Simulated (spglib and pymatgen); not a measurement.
Space group P6₃/mmc (No. 194); a = b = 8.566 Å, c = 8.478 Å, α = β = 90.00°, γ = 120.00°

```
atom  site  symmetry       x       y       z
----  ----  --------  ------  ------  ------
Hf     12k       .m.  0.1996  0.3993  0.0578
Hf      6h       mm2  0.5410  0.0820  0.2500
Co      2c      -6m2  0.3333  0.6667  0.2500
Re      6h       mm2  0.2215  0.1108  0.2500
Re      2a      -3m.  0.0000  0.0000  0.0000
```

Task: How many optical modes are there at Γ, of which symmetry, and which show in IR and Raman spectra?

Result: Point group 6/mmm, 28 atoms in the primitive cell, 84 modes. Γ = 4A1g + 3A2g + 5B1g + B2g + 5E1g + 8E2g + A1u + 6A2u + 3B1u + 5B2u + 9E1u + 6E2u. Acoustic: A2u + E1u. IR active: 5A2u + 8E1u. Raman active: 4A1g + 5E1g + 8E2g. Silent: 3A2g + 5B1g + B2g + A1u + 3B1u + 5B2u + 6E2u. (Labels as in phonopy's character tables, standard setting.)

The structure is the DFT-relaxed one (GGA, GGA+U or r2SCAN) of Materials Project entry mp-1193334. By spglib and pymatgen, symprec 0.01 Å.
